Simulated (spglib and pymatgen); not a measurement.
# V$_{3}$Cr$_{3}$Si$_{2}$: a form to analyse

An unreduced description of a crystal follows.

```
CELL_PARAMETERS angstrom
      0.44852     4.52544     0.48346
      2.37026    -4.42321    -4.08327
     -4.01998    -3.87725    -3.26537
ATOMIC_POSITIONS crystal
  Cr 0.20004 0.62603 0.49981
  Cr 0.20096 0.37626 0.25004
  Cr 0.70050 0.12649 0.74958
  Si 0.94967 0.62543 0.74898
  Si 0.45133 0.12709 0.25064
  V  0.69997 0.62600 0.99981
  V  0.20050 0.12653 0.74955
  V  0.70103 0.87626 0.25008
```

What is the symmetry of this crystal? Give space group, standard cell and sites.

Trigonal, point group 32, Pearson symbol hR8; the primitive cell holds 8 atoms. Sites, in one of the equivalent choices of origin:

Space group R32, hexagonal axes (No. 155); a = 6.4655 Å, b = 6.4655 Å, c = 7.9262 Å, α = 90.00°, β = 90.00°, γ = 120.00°

```tsv
atom	site	symmetry	x	y	z
V	9d	.2	0.2503	0.2503	0.0000
Cr	9e	.2	0.7502	0.7502	0.5000
Si	6c	3.	0.0000	0.0000	0.2508
```

Structure: Materials Project mp-1216481, relaxed with DFT. Worked out with spglib and pymatgen to 0.01 Å.
